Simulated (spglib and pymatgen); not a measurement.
# Zr$_{5}$Si$_{4}$ structure problem

Space group P4₁2₁2 (No. 92); a = b = 7.143 Å, c = 13.050 Å, α = β = γ = 90.00°

| atom | site | symmetry | x | y | z |
|---|---|---|---|---|---|
| Zr | 8b | 1 | 0.0014 | 0.1454 | 0.1266 |
| Zr | 8b | 1 | 0.3510 | 0.0011 | 0.4644 |
| Zr | 4a | ..2 | 0.3245 | 0.3245 | 0.0000 |
| Si | 8b | 1 | 0.1995 | 0.4485 | 0.1882 |
| Si | 8b | 1 | 0.1472 | 0.2055 | 0.3223 |

Task: List the strongest reflections for Fe Kα radiation (λ = 1.93735 Å).

Result: Simulated powder pattern, Fe Kα, λ = 1.93735 Å (kinematic, ideal powder, no thermal factors, no anomalous dispersion; the 30 strongest lines at most, above 1 %, up to 2θ = 90°):

```json
[
 {"2θ (°)": "32.66", "I/Imax (%)": "11", "hkl": "(201)"},
 {"2θ (°)": "34.18", "I/Imax (%)": "20", "hkl": "(113)"},
 {"2θ (°)": "36.02", "I/Imax (%)": "29", "hkl": "(202)"},
 {"2θ (°)": "36.38", "I/Imax (%)": "20", "hkl": "(211)"},
 {"2θ (°)": "38.10", "I/Imax (%)": "12", "hkl": "(104)"},
 {"2θ (°)": "39.46", "I/Imax (%)": "11", "hkl": "(212)"},
 {"2θ (°)": "41.09", "I/Imax (%)": "18", "hkl": "(203)"},
 {"2θ (°)": "41.40", "I/Imax (%)": "37", "hkl": "(114)"},
 {"2θ (°)": "44.20", "I/Imax (%)": "77", "hkl": "(213)"},
 {"2θ (°)": "45.99", "I/Imax (%)": "100", "hkl": "(221)"},
 {"2θ (°)": "46.55", "I/Imax (%)": "6.1", "hkl": "(105)"},
 {"2θ (°)": "47.42", "I/Imax (%)": "5.2", "hkl": "(204)"},
 {"2θ (°)": "49.39", "I/Imax (%)": "71", "hkl": "(115)"},
 {"2θ (°)": "50.22", "I/Imax (%)": "11", "hkl": "(214)"},
 {"2θ (°)": "51.33", "I/Imax (%)": "70", "hkl": "(302)"},
 {"2θ (°)": "51.60", "I/Imax (%)": "8.1", "hkl": "(311)"},
 {"2θ (°)": "52.66", "I/Imax (%)": "8.9", "hkl": "(223)"},
 {"2θ (°)": "53.98", "I/Imax (%)": "12", "hkl": "(312)"},
 {"2θ (°)": "57.79", "I/Imax (%)": "5.1", "hkl": "(313)"},
 {"2θ (°)": "58.01", "I/Imax (%)": "8.0", "hkl": "(116)"},
 {"2θ (°)": "68.44", "I/Imax (%)": "24", "hkl": "(402)"},
 {"2θ (°)": "70.69", "I/Imax (%)": "6.1", "hkl": "(412)"},
 {"2θ (°)": "73.97", "I/Imax (%)": "11", "hkl": "(217)"},
 {"2θ (°)": "74.01", "I/Imax (%)": "9.9", "hkl": "(413)"},
 {"2θ (°)": "74.67", "I/Imax (%)": "7.6", "hkl": "(420)"},
 {"2θ (°)": "75.32", "I/Imax (%)": "18", "hkl": "(421)"},
 {"2θ (°)": "76.38", "I/Imax (%)": "33", "hkl": "(316)"},
 {"2θ (°)": "77.22", "I/Imax (%)": "6.1", "hkl": "(118)"},
 {"2θ (°)": "80.70", "I/Imax (%)": "27", "hkl": "(334)"},
 {"2θ (°)": "84.71", "I/Imax (%)": "16", "hkl": "(317)"}
]
```

Structure: Materials Project mp-1304, relaxed with DFT. (spglib and pymatgen; tolerance 0.01 Å.)
